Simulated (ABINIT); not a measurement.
# Worked example: self-consistent single point of Hf₂N₂O (P1, 15 atoms in the cell) in ABINIT

Level of theory: PBEsol, norm-conserving pseudopotentials (PseudoDojo nc-sr-04 PBEsol standard) (plane waves; ABINIT).

This input was run:

```
# Hf2N2O, PseudoDojo nc-sr-04 PBEsol standard
pp_dirpath "./"
pseudos "Hf.upf, N.upf, O.upf"
acell 7.0421110655 7.0421110655 8.1767997783 Angstrom
rprim
         0.9728900803   -0.2312680083    0.0000000000
         0.9728900803    0.2312680083    0.0000000000
        -0.1814787007    0.0000000000    0.9833948755
natom 15
ntypat 3
znucl 72 7 8
typat 1 1 1 1 1 1 2 2 2 2 2 2 3 3 3
xred
         0.0287680000    0.0345810000    0.8135810000
         0.9636630000    0.9767890000    0.1922620000
         0.6194210000    0.6394390000    0.4709600000
         0.3789800000    0.3629750000    0.5266910000
         0.6965670000    0.6947790000    0.1293880000
         0.3037840000    0.2977530000    0.8696380000
         0.5210440000    0.5521040000    0.6573700000
         0.4610120000    0.4658230000    0.3420580000
         0.1745900000    0.1709540000    0.9611210000
         0.8358870000    0.8204370000    0.0367930000
         0.1255210000    0.1268530000    0.2838270000
         0.8751980000    0.8720050000    0.7153820000
         0.2135640000    0.2055060000    0.6173870000
         0.7968840000    0.7824020000    0.3811370000
         0.5051180000    0.4975990000    0.0024040000
ecut 42
ixc -116133
occopt 1
nband 62
kptopt 1
ngkpt 4 4 2
nshiftk 1
shiftk 0 0 0
nstep 50
tolvrs 1.0e-10
diemac 4
prtwf 0
prtden 0
prtvol 1
enunit 1
```

Log, with long lists cut:

```
 Symmetries : space group P1 (#  1); Bravais aP (primitive triclinic)

 -outvars: echo values of preprocessed input variables --------
            acell      1.3307661311E+01  1.3307661311E+01  1.5451912224E+01 Bohr
           diemac      4.00000000E+00
             ecut      4.20000000E+01 Hartree
           enunit           1
              ixc     -116133
         kptrlatt        4    0    0      0    4    0      0    0    2
          kptrlen      2.46210906E+01
            natom          15
            nband          62
            ngfft          80      80      96
             nkpt          20
            nstep          50
             nsym           1
           ntypat           3
            rprim      9.7289008030E-01 -2.3126800830E-01  0.0000000000E+00
                       9.7289008030E-01  2.3126800830E-01  0.0000000000E+00
                      -1.8147870070E-01  0.0000000000E+00  9.8339487550E-01
          spgroup           1
           tolvrs      1.00000000E-10
            typat      1  1  1  1  1  1  2  2  2  2  2  2  3  3  3
             xred      2.8768000000E-02  3.4581000000E-02  8.1358100000E-01
                       9.6366300000E-01  9.7678900000E-01  1.9226200000E-01
                       6.1942100000E-01  6.3943900000E-01  4.7096000000E-01
                       3.7898000000E-01  3.6297500000E-01  5.2669100000E-01
                       6.9656700000E-01  6.9477900000E-01  1.2938800000E-01
                       3.0378400000E-01  2.9775300000E-01  8.6963800000E-01
                       5.2104400000E-01  5.5210400000E-01  6.5737000000E-01
                       4.6101200000E-01  4.6582300000E-01  3.4205800000E-01
                       1.7459000000E-01  1.7095400000E-01  9.6112100000E-01
                       8.3588700000E-01  8.2043700000E-01  3.6793000000E-02
                       1.2552100000E-01  1.2685300000E-01  2.8382700000E-01
                       8.7519800000E-01  8.7200500000E-01  7.1538200000E-01
                       2.1356400000E-01  2.0550600000E-01  6.1738700000E-01
                       7.9688400000E-01  7.8240200000E-01  3.8113700000E-01
                       5.0511800000E-01  4.9759900000E-01  2.4040000000E-03
            znucl       72.00000    7.00000    8.00000

== DATASET  1 ==================================================================

 Real(R)+Recip(G) space primitive vectors, cartesian coordinates (Bohr,Bohr^-1):
 R(1)= 12.9468917 -3.0776363  0.0000000  G(1)=  0.0386193 -0.1624623  0.0071269
 R(2)= 12.9468917  3.0776363  0.0000000  G(2)=  0.0386193  0.1624623  0.0071269
 R(3)= -2.8041930  0.0000000 15.1953313  G(3)=  0.0000000  0.0000000  0.0658097
 Unit cell volume ucvol=  1.2109410E+03 bohr^3
 Angles (23,13,12)=  1.00169385E+02  1.00169385E+02  2.67434724E+01 degrees

 getcut: wavevector=  0.0000  0.0000  0.0000  ngfft=  80  80  96
         ecut(hartree)=     42.000   => boxcut(ratio)=   2.06090

12 -116133 3 -1 1656                          pspcod,pspxc,lmax,lloc,mmax
     nproj     2     2     2     2

12 -116133 1 -1 1058                          pspcod,pspxc,lmax,lloc,mmax
     nproj     2     2     0     0

12 -116133 2 -1 936                           pspcod,pspxc,lmax,lloc,mmax
     nproj     2     2     1     0

   2.18667255E+04                                ecore*ucvol(ha*bohr**3)

_setup2: Arith. and geom. avg. npw (full set) are   15742.281   15742.256

--- !BeginCycle
solver: {iscf: 7, nstep: 50, nline: 4, wfoptalg: 0, }
tolerances: {tolvrs: 1.00E-10, }
...

     iter   Etot(hartree)      deltaE(h)  residm     vres2
 ETOT  1  -449.01557430968    -4.490E+02 2.192E-01 1.279E+04
 ETOT  2  -447.50049833573     1.515E+00 2.742E-02 3.363E+04
 ETOT  3  -450.71485943672    -3.214E+00 1.600E-02 6.938E+02
 ETOT  4  -450.75394104990    -3.908E-02 1.005E-02 1.274E+02
 ETOT  5  -450.76103673949    -7.096E-03 5.278E-03 5.253E+01
 ETOT  6  -450.76434466845    -3.308E-03 3.312E-03 4.092E+00
   [... 8 lines left out ...]
 ETOT 15  -450.76451882075    -3.865E-11 3.852E-04 2.191E-08
 ETOT 16  -450.76451882076    -7.674E-12 1.659E-04 5.976E-09
 ETOT 17  -450.76451882076     1.535E-12 3.085E-04 1.131E-09
 ETOT 18  -450.76451882074     1.148E-11 1.402E-04 2.989E-10
 ETOT 19  -450.76451882075    -4.661E-12 2.648E-04 1.005E-11

 At SCF step   19       vres2   =  1.00E-11 < tolvrs=  1.00E-10 =>converged.

 Cartesian components of stress tensor (hartree/bohr^3)
  sigma(1 1)=  1.75728586E-04  sigma(3 2)= -2.95520423E-05
  sigma(2 2)=  2.28522705E-04  sigma(3 1)= -2.93384900E-07
  sigma(3 3)=  2.32998971E-04  sigma(2 1)=  1.28504460E-05

 ----iterations are completed or convergence reached----

 reduced coordinates (array xred) for   15 atoms
       0.028768000000      0.034581000000      0.813581000000
       0.963663000000      0.976789000000      0.192262000000
       0.619421000000      0.639439000000      0.470960000000
       0.378980000000      0.362975000000      0.526691000000
       0.696567000000      0.694779000000      0.129388000000
       0.303784000000      0.297753000000      0.869638000000
       0.521044000000      0.552104000000      0.657370000000
       0.461012000000      0.465823000000      0.342058000000
       0.174590000000      0.170954000000      0.961121000000
       0.835887000000      0.820437000000      0.036793000000
       0.125521000000      0.126853000000      0.283827000000
       0.875198000000      0.872005000000      0.715382000000
       0.213564000000      0.205506000000      0.617387000000
       0.796884000000      0.782402000000      0.381137000000
       0.505118000000      0.497599000000      0.002404000000
 cartesian forces (eV/Angstrom) at end:
    1     -0.56285574012444     0.30947591657879    -1.17634344286209
    2     -0.33885064062861    -0.09778744805824    -0.04119319005392
    3     -0.01951415062374    -0.23735793821680     0.70731918406419
    4     -0.09236244352384     0.24662907810904     0.25742248597692
    5      0.00696846425474    -0.10058987918328     0.47441149840541
    6      1.17221868751308    -0.09302851760012    -0.72914598521702
    7     -0.07976312402547    -0.66207171194025     0.19551053480605
    8      0.20485817847276     0.03344174126615     0.11211342347529
    9     -0.43821506102944    -0.01296998980345     0.61070474747707
   10     -0.16107826429818     0.24619074217547    -0.11344834724289
   11      0.07250633558276     0.02784412472800    -0.09017453408646
   12      0.06927088932380    -0.00550640259058    -0.01521635307518
   13      0.07788929773866     0.16324532652037    -0.23581108601213
   14     -0.15231733766726     0.12266903806269     0.05537117832057
   15      0.24124490903518     0.05981591995220    -0.01152011397581
 frms,max,avg= 3.7054508E-01 1.1763434E+00  -4.835E-05  4.448E-08 -4.735E-05 e/A
 length scales= 13.307661311159 13.307661311159 15.451912224427 bohr
              =  7.042111065500  7.042111065500  8.176799778300 angstroms
 Fermi (or HOMO) energy (eV) =   8.76688   Average Vxc (eV)= -12.39592
 Eigenvalues (   eV  ) for nkpt=  20  k points:
 kpt#   1, nband= 62, wtk=  0.03125, kpt=  0.0000  0.0000  0.0000 (reduced coord)
 -52.43686  -52.37980  -52.26500  -52.06868  -51.94860  -51.91524  -21.32452  -21.24874
 -21.19051  -21.10680  -20.99985  -20.99535  -20.97051  -20.95036  -20.90069  -20.81032
 -20.80951  -20.75341  -20.65141  -20.63509  -20.61352  -20.59752  -20.50716  -20.48977
  -8.95526   -8.68139   -8.34356   -5.00720   -4.13473   -4.01893   -3.89601   -3.52162
  -3.09951    3.22757    3.69350    3.77125    3.98016    4.27449    4.68148    4.70644
   4.78658    4.89404    5.29169    5.31056    5.43668    5.69065    5.90491    6.01539
   6.25342    6.56886    6.86608    7.09981    7.23902    7.43232    7.60864    7.69076
   7.90387    8.27445    8.42824    8.76688   10.97706   11.41984
 prteigrs : prtvol=0 or 1, do not print more k-points.

--- !EnergyTerms
comment             : Components of total free energy in Hartree
kinetic             :  1.62059539626356E+02
hartree             :  6.27939372927360E+01
xc                  : -1.15730696952977E+02
Ewald energy        : -3.37131095507716E+02
psp_core            :  1.80576308437441E+01
local_psp           : -2.42883919483298E+02
non_local_psp       :  2.07008536040586E+00
total_energy        : -4.50764518820749E+02
total_energy_eV     : -1.22659263520996E+04
band_energy         : -4.24824379086579E+01
...

-Cartesian components of stress tensor (GPa)         [Pressure= -6.2495E+00 GPa]
- sigma(1 1)=  5.17011261E+00  sigma(3 2)= -8.69450956E-01
- sigma(2 2)=  6.72336898E+00  sigma(3 1)= -8.63168030E-03
- sigma(3 3)=  6.85506523E+00  sigma(2 1)=  3.78073110E-01

 Calculation completed.
```

The run converged in 19 iterations.

The starting cell comes from a database of computed structures (which also holds hypothetical and non-ambient phases and stackings), without a prior relaxation at this level. Its atoms were displaced at random from the sites of space group no. 12. With a pressure of about -6 GPa the cell is away from its equilibrium volume at this level. Forces in this geometry exceed 1 eV/Å.

Cost on one core of a shared machine: roughly 60 min.
